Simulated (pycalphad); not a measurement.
An equivalent pycalphad script:

```python
from pycalphad import Database, equilibrium, calculate, variables as v
import numpy as np
db = Database('COST507.tdb')
comps = ['AL', 'MN', 'MG', 'VA']
phases = ['AL11MN4', 'AL12MN', 'AL4MN', 'AL6MN', 'AL8MN5_D810', 'ALMGMN_T', 'ALMG_BETA', 'ALMG_EPS', 'ALMG_GAMMA', 'BCC_A2', 'CBCC_A12', 'CUB_A13', 'FCC_A1', 'HCP_A3', 'LIQUID']
eq = equilibrium(db, comps, phases, {v.X('MN'): 0.0035, v.X('MG'): 0.0068, v.T: np.arange(1650, 349, -25), v.P: 101325, v.N: 1}, output=['HM', 'SM'])
```

CALPHAD calculation (pycalphad, COST 507 light-alloy database (1999)), 1 atm. No gas phase is included, though pure Mg would boil below 1650 K. The database dates from 1999; later assessments differ in places, in temperatures and in the compounds included. Amounts are mole fractions of atoms. Diffusion is slow at the low end, where real alloys seldom reach equilibrium.

Results at three of the temperatures:

```
T = 1200.00 K, P = 101325 Pa, N = 1 mol of atoms
G = -58811 J/mol, H = 37012 J/mol, S = 79.85 J/(mol K)  (SER reference)
chemical potentials (J/mol): Al -58102, Mn -152233, Mg -113951
phase             fraction      x(Al)      x(Mn)      x(Mg)
LIQUID              1.0000     0.9897     0.0035     0.0068
```

```
T = 1100.00 K, P = 101325 Pa, N = 1 mol of atoms
G = -50962 J/mol, H = 33833 J/mol, S = 77.09 J/(mol K)  (SER reference)
chemical potentials (J/mol): Al -50288, Mn -141904, Mg -102272
phase             fraction      x(Al)      x(Mn)      x(Mg)
LIQUID              1.0000     0.9897     0.0035     0.0068
```

```
T = 375.00 K, P = 101325 Pa, N = 1 mol of atoms
G = -11295 J/mol, H = 1539 J/mol, S = 34.22 J/(mol K)  (SER reference)
chemical potentials (J/mol): Al -10860, Mn -117180, Mg -20132
phase             fraction      x(Al)      x(Mn)      x(Mg)
FCC_A1              0.9545     0.9929    9.3e-09     0.0071
AL12MN              0.0455     0.9231     0.0769       none
```

Changes of the phase set, refined by bisection:

```json
[
 {"T (K)": "929.4", "phases above": "liquid", "phases below": "fcc + liquid"},
 {"T (K)": "922.6", "phases above": "fcc + liquid", "phases below": "fcc"},
 {"T (K)": "864.9", "phases above": "fcc", "phases below": "AL6MN + fcc"},
 {"T (K)": "692.6", "phases above": "AL6MN + fcc", "phases below": "AL12MN + AL6MN + fcc"},
 {"T (K)": "690.1", "phases above": "AL12MN + AL6MN + fcc", "phases below": "AL12MN + fcc"}
]
```

Database names, with the compositions (at.%) that they take in these runs: AL6MN: Al 86 Mn 14; AL12MN: Al 92 Mn 8. FCC_A1 is fcc. An entry "none" or "no" means that the model of the phase leaves that element out.
